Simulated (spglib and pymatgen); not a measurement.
```cif
data_Au2Ge2Nd2
_chemical_formula_sum 'Nd2 Ge2 Au2'
_space_group_name_H-M_alt 'P63mc'
_space_group_IT_number 186
_space_group_name_Hall 'P 6c -2c'
_cell_length_a 4.45456
_cell_length_b 4.45456
_cell_length_c 7.90850
_cell_angle_alpha 90.000
_cell_angle_beta 90.000
_cell_angle_gamma 120.000
loop_
_atom_site_label
_atom_site_type_symbol
_atom_site_symmetry_multiplicity
_atom_site_Wyckoff_symbol
_atom_site_fract_x
_atom_site_fract_y
_atom_site_fract_z
_atom_site_occupancy
Nd1 Nd 2 a 0.00000 0.00000 0.25063 1
Ge1 Ge 2 b 0.33333 0.66667 0.47155 1
Au1 Au 2 b 0.33333 0.66667 0.01781 1
```

How many optical modes are there at Γ, of which symmetry, and which show in IR and Raman spectra?

Point group 6mm, 6 atoms in the primitive cell, 18 modes. Γ = 3A1 + 3B1 + 3E1 + 3E2. Acoustic: A1 + E1. IR active: 2A1 + 2E1. Raman active: 2A1 + 2E1 + 3E2. Silent: 3B1. (Labels as in phonopy's character tables, standard setting.)

The structure is the DFT-relaxed one (GGA, GGA+U or r2SCAN) of Materials Project entry mp-1018826. (spglib and pymatgen; tolerance 0.01 Å.)
